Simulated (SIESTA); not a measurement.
**How far to go with the cutoff of the real-space grid: ZnF2 (Cmm2, 6 atoms in the cell)**

```xyz
6
Lattice="4.6765 0.0000 0.0000 0.0000 4.6765 0.0000 0.0000 0.0000 3.1143" Properties=species:S:1:pos:R:3 pbc="T T T"
Zn     0.0000     0.0000     0.0500
Zn     2.3382     2.3382     1.5572
F      1.4170     1.4170     0.0000
F      3.7552     0.9213     1.5572
F      0.9213     3.7552     1.5572
F      3.2595     3.2595     0.0000
```

Level of theory: SIESTA 5.4.2 with GGA PBE, numerical atomic orbitals DZP, PseudoDojo PBE standard norm-conserving potentials (rewritten from UPF to PSML).

Base settings: XC.functional = GGA; XC.authors = PBE; potentials = PseudoDojo PBE standard; PAO.BasisSize = DZP; PAO.EnergyShift = 0.01 Ry; MeshCutoff = 350 Ry; kgrid.MonkhorstPack = 2 2 3; OccupationFunction = FD; ElectronicTemperature = 116.05 K; MaxSCFIterations = 150.

The second cell is the first with its lattice scaled by 0.98.

The mesh stays at the base's, so the ladder's end is converged at best in this setting alone.

Only quantities that move along the ladder and can be compared are tabulated; the gap is left out on so coarse a mesh.

The starting cell has typed, rounded lattice constants, without a prior relaxation at this level. Its lattice was rescaled by up to half a per cent. One atom was moved a little off its site on purpose. Values carry the incompleteness of an atom-centred basis.

```csv
MeshCutoff,free energy less the last step's (meV/atom),energy of the compressed cell less the first (meV/atom),pressure (GPa),largest difference of a force vector from the last step's (eV/Å)
122 Ry (129 Ry used),-13.65,28.13,1.92,0.041
140 Ry (164 Ry used),-7.51,27.34,1.83,0.043
193 Ry (202 Ry used),-3.43,27.04,1.78,0.003
210 Ry (256 Ry used),-1.64,25.24,1.63,0.003
280 Ry (291 Ry used),-1.39,26.77,1.65,0.004
315 Ry (316 Ry used),-1.06,26.84,1.68,0.004
350 Ry (369 Ry used),-0.74,26.72,1.67,0.004
420 Ry (455 Ry used),-0.40,26.65,1.69,0.007
473 Ry (518 Ry used),-0.25,26.50,1.62,0.005
612 Ry (655 Ry used),-0.11,26.62,1.66,0.003
840 Ry (1024 Ry used),0.00,26.61,1.63,0.000
```

Coarsest MeshCutoff that holds the free energy within 2 meV/atom of the last step, with all finer ones: 210 Ry (256 Ry used); the step before is off by 3.4 meV/atom.

Coarsest MeshCutoff that holds the pressure within 0.1 GPa of the last step, with all finer ones: 210 Ry (256 Ry used); the step before is off by 0.15 GPa.

Coarsest MeshCutoff that holds the energy of the compressed cell less the first within 0.2 meV/atom of the last step, with all finer ones: 350 Ry (369 Ry used); the step before is off by 0.23 meV/atom.

The energy difference between the two cells stays within 1 meV/atom of the last step's from 280 Ry on, the total only from 350 Ry on: much of the error is common to both cells and cancels.

Left out of this page: 2 runs of the series outside the window shown, repeating another row's setting, or not comparable.
